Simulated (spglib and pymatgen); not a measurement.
## LiNiO2 in I4₁/amd

Space group I4₁/amd, origin choice 1 (No. 141); a = 3.9649 Å, b = 3.9649 Å, c = 8.2370 Å, α = 90.00°, β = 90.00°, γ = 90.00°

| atom | site | symmetry | x | y | z |
|---|---|---|---|---|---|
| Li | 4b | -4m2 | 0.0000 | 0.0000 | 0.5000 |
| Ni | 4a | -4m2 | 0.0000 | 0.0000 | 0.0000 |
| O | 8e | 2mm. | 0.0000 | 0.0000 | 0.2299 |

### Question
List all atoms of the conventional cell.

### Answer
16 atoms, in fractional coordinates:

```
atom       x       y       z
----  ------  ------  ------
Li    0.0000  0.0000  0.5000
Li    0.0000  0.5000  0.7500
Li    0.5000  0.0000  0.2500
Li    0.5000  0.5000  0.0000
Ni    0.0000  0.0000  0.0000
Ni    0.0000  0.5000  0.2500
Ni    0.5000  0.0000  0.7500
Ni    0.5000  0.5000  0.5000
O     0.0000  0.0000  0.2299
O     0.0000  0.0000  0.7701
O     0.0000  0.5000  0.0201
O     0.0000  0.5000  0.4799
O     0.5000  0.0000  0.5201
O     0.5000  0.0000  0.9799
O     0.5000  0.5000  0.2701
O     0.5000  0.5000  0.7299
```

The structure is the DFT-relaxed one (GGA, GGA+U or r2SCAN) of Materials Project entry mp-770635. (spglib and pymatgen; tolerance 0.01 Å.)
